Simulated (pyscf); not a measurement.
PySCF, gas phase, ωB97X-D3(BJ)/def2-SVP geometries.

What is the homolytic dissociation enthalpy (298 K, ωB97M-D3(BJ)/def2-TZVP) of the Ge–Si bond of H₃Si–SiH(SiH₃)–GeH₂–GeH₃ (SMILES [SiH3][SiH]([SiH3])[GeH2][GeH3]), to H₃Si–SiH•–SiH₃ + •H₂Ge–GeH₃?

Ge–Si to H₃Si–SiH•–SiH₃ + •H₂Ge–GeH₃: 68.3 kcal/mol. The 7 functionals that were run give +63.8 (PBE) to +74.9 kcal/mol (ωB97X-D3(BJ)). Other isomers of H₃Si–SiH•–SiH₃, •H₂Ge–GeH₃ were not searched in full and may lie lower. Elements up to Kr have no core potential and no relativistic terms here.
